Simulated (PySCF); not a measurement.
Gas-phase reaction: 3 vinylsilane ⇌ 2 CH3SiH + (CH3)3SiH + C

Energies from PySCF (xtb for GFN2), thermal terms from the rigid-rotor harmonic-oscillator model, ideal gas at 1 bar. † marks an energy on the PBE0/def2-TZVP geometry and frequencies; other levels use their own. MP2 freezes the core. Open shells (unrestricted): C (multiplicity 3, electronic degeneracy 9); the rest are closed-shell singlets. GFN2 has no spin-polarisation term. Spin-orbit splitting is ignored; it lowers the true energy and changes the entropy of C. CH3SiH: computed as isolated molecules; such fragments, hydroxides, amides, oligomers or adducts are transient or little studied in the gas. MP2 isn't extrapolated to the basis-set limit; its ΔH°(298 K) is 718.3 kJ in def2-SVP and 718.3 kJ in def2-TZVPP. The harmonic model lacks anharmonicity and excited electronic states, which grow with temperature; levels with a mode under 35 cm⁻¹ are left out. Internal rotation in vinylsilane, CH3SiH, (CH3)3SiH is treated as a harmonic vibration of one conformer, which makes the entropy rough.

ΔH° and ΔS° at 298 K: GFN2-xTB 1011 kJ, 137 J/K; MP2/def2-SVP† 718 kJ, 153 J/K; PBE/def2-SVP 745 kJ, 154 J/K; PBE/def2-TZVP† 728 kJ, 153 J/K; PBE0/def2-SVP† 712 kJ, 153 J/K; ωB97X-V/def2-TZVP† 706 kJ, 153 J/K.

### Question
With the heat capacities included, give log10 K (1 bar) at 600, 1200, 1400, 2000, 2500 K from GFN2-xTB, MP2/def2-SVP†, PBE/def2-SVP, PBE/def2-TZVP†, PBE0/def2-SVP†, ωB97X-V/def2-TZVP†.

### Answer
```
T (K)  GFN2-xTB  MP2/def2-SVP†  PBE/def2-SVP  PBE/def2-TZVP†  PBE0/def2-SVP†  ωB97X-V/def2-TZVP†
-----  --------  -------------  ------------  --------------  --------------  ------------------
600       -80.9          -54.4         -56.6           -55.2           -53.9               -53.3
1200      -37.1          -23.0         -24.1           -23.5           -22.8               -22.5
1400      -30.9          -18.6         -19.5           -18.9           -18.3               -18.1
2000      -19.8          -10.6         -11.3           -10.8           -10.4               -10.3
2500      -14.7           -6.9          -7.4            -7.1            -6.8                -6.6
```
